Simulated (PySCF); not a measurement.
Input for PySCF: R-B3LYP/3-21G on C2H6AlF (SMILES C[CH2][AlH][F]).

```python
from pyscf import gto, scf, dft, mp
from pyscf.data.elements import chemcore

mol = gto.M(
    atom='''
    C    -1.22318154   -0.49582291    0.23120988
    C    -0.21757498    0.57084157   -0.23027861
    Al    1.66008580    0.06590749   -0.06374875
    F     2.81761592    1.15582014   -0.54224307
    H    -1.08383752   -0.75460069    1.28335068
    H    -2.25589842   -0.15817712    0.11519062
    H    -1.11993269   -1.42221612   -0.33845980
    H    -0.40388519    0.84280213   -1.27582727
    H    -0.36843062    1.50272879    0.32714289
    H     2.19503926   -1.30728325    0.49366343
    ''',
    basis='3-21g',
    charge=0, spin=0, verbose=3, max_memory=1800)
mf = dft.RKS(mol, xc='b3lyp')
mf.conv_tol = 1e-8
mf.max_cycle = 100
mf.kernel()
if not mf.converged:
    mf = mf.newton().run(mf.mo_coeff, mf.mo_occ)
```

Problem. Predict the final total energy.

Solution. -419.8716 hartree.
